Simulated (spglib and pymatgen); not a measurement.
**TbNd3: one structure**

Space group P6₃/mmc (No. 194); a = 7.455 Å, b = 7.455 Å, c = 5.836 Å, α = 90.00°, β = 90.00°, γ = 120.00°

```tsv
atom	site	symmetry	x	y	z
Tb	2d	-6m2	0.6667	0.3333	0.2500
Nd	6h	mm2	0.1673	0.3345	0.2500
```

Question: Which reflections appear in the electron diffraction pattern down [001]?

Answer: one of each Friedel pair, out to 0.82 1/Å (kinematic intensities, thin crystal, no double diffraction; above 0.5 % of the strongest):

```json
[
 {"hkl": "200", "g (1/Å)": "0.310", "d (Å)": "3.228", "I (%)": "61"},
 {"hkl": "2 -2 0", "g (1/Å)": "0.310", "d (Å)": "3.228", "I (%)": "61"},
 {"hkl": "020", "g (1/Å)": "0.310", "d (Å)": "3.228", "I (%)": "61"},
 {"hkl": "4 -2 0", "g (1/Å)": "0.537", "d (Å)": "1.864", "I (%)": "100"},
 {"hkl": "220", "g (1/Å)": "0.537", "d (Å)": "1.864", "I (%)": "100"},
 {"hkl": "2 -4 0", "g (1/Å)": "0.537", "d (Å)": "1.864", "I (%)": "100"},
 {"hkl": "400", "g (1/Å)": "0.620", "d (Å)": "1.614", "I (%)": "19"},
 {"hkl": "4 -4 0", "g (1/Å)": "0.620", "d (Å)": "1.614", "I (%)": "19"},
 {"hkl": "040", "g (1/Å)": "0.620", "d (Å)": "1.614", "I (%)": "19"},
 {"hkl": "6 -2 0", "g (1/Å)": "0.820", "d (Å)": "1.220", "I (%)": "10"},
 {"hkl": "6 -4 0", "g (1/Å)": "0.820", "d (Å)": "1.220", "I (%)": "10"},
 {"hkl": "420", "g (1/Å)": "0.820", "d (Å)": "1.220", "I (%)": "10"},
 {"hkl": "4 -6 0", "g (1/Å)": "0.820", "d (Å)": "1.220", "I (%)": "10"},
 {"hkl": "240", "g (1/Å)": "0.820", "d (Å)": "1.220", "I (%)": "10"},
 {"hkl": "2 -6 0", "g (1/Å)": "0.820", "d (Å)": "1.220", "I (%)": "10"}
]
```

Structure: Materials Project mp-1187358, relaxed with DFT. (spglib and pymatgen; tolerance 0.01 Å.)
